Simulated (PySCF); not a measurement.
Gas-phase reaction: 3 trisilylamine + NH = 4 Si₂H₅ + Si(NH₂)₄

Computed with PySCF and rigid-rotor harmonic-oscillator thermochemistry at 1 bar. † marks an energy on the PBE0/def2-TZVP geometry and frequencies; other levels use their own. CCSD(T) freezes the core. 6-31G* has spherical d functions here. Open shells (unrestricted): NH (multiplicity 3), Si₂H₅ (multiplicity 2); the rest are closed-shell singlets. B3LYP is the form with VWN-RPA correlation. Si₂H₅, Si(NH₂)₄: computed as isolated molecules; such fragments, hydroxides, amides, oligomers or adducts are transient or little studied in the gas. CCSD(T) isn't extrapolated to the basis-set limit. The harmonic model lacks anharmonicity and excited electronic states, which grow with temperature; levels with a mode under 35 cm⁻¹ are left out. Internal rotation in trisilylamine, Si₂H₅, Si(NH₂)₄ is treated as a harmonic vibration of one conformer, which makes the entropy rough.

ΔH° and ΔS° at 298 K: B3LYP/6-31G* 359 kJ, 215 J/K; BLYP/def2-TZVP† 329 kJ, 224 J/K; CCSD(T)/def2-SVP† 438 kJ, 224 J/K; HF/6-31G* 490 kJ, 236 J/K; M06-2X/def2-TZVP† 441 kJ, 224 J/K; PBE/def2-SVP 257 kJ, 204 J/K.

Problem. With the heat capacities included, give log10 K (1 bar) at 1200, 1400, 1600, 1800, 2500 K from B3LYP/6-31G*, BLYP/def2-TZVP†, CCSD(T)/def2-SVP†, HF/6-31G*, M06-2X/def2-TZVP†, PBE/def2-SVP.

Solution. 
```csv
T (K),B3LYP/6-31G*,BLYP/def2-TZVP†,CCSD(T)/def2-SVP†,HF/6-31G*,M06-2X/def2-TZVP†,PBE/def2-SVP
1200,-4.2,-2.4,-7.2,-8.7,-7.3,-0.4
1400,-2.1,-0.5,-4.5,-5.7,-4.7,1.1
1600,-0.5,1.0,-2.6,-3.5,-2.7,2.2
1800,0.7,2.0,-1.1,-1.8,-1.2,3.0
2500,3.2,4.4,2.1,1.8,2.0,4.8
```
